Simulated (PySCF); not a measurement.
All values below come from PySCF with B3LYP-D3(BJ)/def2-TZVP // BP86-D3(BJ)/def2-SVP. Gas-phase values, no solvent. One relaxed conformer stands for a flexible species; it need not be the lowest. B3LYP has the VWN-RPA correlation part, as in Gaussian. 

Reference species: [Ti(OH)4] (neutral, multiplicity 1).

```
Quantity                                                        Result
------------------------------------------------------------  --------
LUMO                                                          -1.59 eV
HOMO                                                          -8.75 eV
mean distance from the central atom to its bonded neighbours   1.810 Å
HOMO–LUMO gap                                                  7.16 eV
```

Changed species: [Zr(OH)4] (M = Zr; the reference has M = Ti).

Question: Give the shifts of the LUMO, HOMO, mean distance from the central atom to its bonded neighbours and HOMO–LUMO gap.

Answer: the LUMO rises by 1.30 eV, to -0.29 eV; the HOMO increases by 0.58 eV, to -8.17 eV; the mean distance from the central atom to its bonded neighbours rises by 0.130 Å, to 1.940 Å; the HOMO–LUMO gap goes up by 0.72 eV, to 7.88 eV.
